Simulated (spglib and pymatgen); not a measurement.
## TmMnO3: one structure

Space group Pnma (No. 62); a = 5.8124 Å, b = 7.4539 Å, c = 5.2708 Å, α = β = γ = 90.00°

```
atom  site  symmetry       x       y       z
----  ----  --------  ------  ------  ------
Tm      4c       .m.  0.0837  0.2500  0.9799
Mn      4b        -1  0.0000  0.0000  0.5000
O       8d         1  0.1730  0.5600  0.1976
O       4c       .m.  0.4532  0.2500  0.1263
```

### Question
Compute the powder pattern for Fe Kα radiation (λ = 1.93735 Å).

### Answer
Simulated powder pattern, Fe Kα, λ = 1.93735 Å (kinematic, ideal powder, no thermal factors, no anomalous dispersion; the 30 strongest lines at most, above 1 %, up to 2θ = 90°):

```csv
2θ (°),I/Imax (%),hkl
26.02,2.1,(011)
28.73,24,(101)
30.13,18,(020)
32.53,40,(111)
38.94,16,(200)
41.92,24,(210)
42.12,100,(121)
43.13,25,(002)
50.01,2.8,(220)
50.17,5.4,(112)
53.51,12,(022)
54.89,2.4,(221)
55.05,13,(131)
59.50,12,(202)
61.72,35,(212)+(230)
62.64,14,(040)
64.37,2.1,(301)
66.50,25,(311)
68.27,1.4,(132)
70.34,7.4,(141)+(103)
72.38,4.5,(113)
72.70,1.7,(321)
76.27,6.0,(240)
78.25,8.6,(232)
78.38,22,(123)
79.08,12,(042)
80.22,1.5,(203)+(241)
82.62,14,(331)
85.56,4.5,(410)
88.14,4.2,(151)+(133)
```

Coordinates from mp-554270 of the Materials Project (computed, not measured). Worked out with spglib and pymatgen to 0.01 Å.
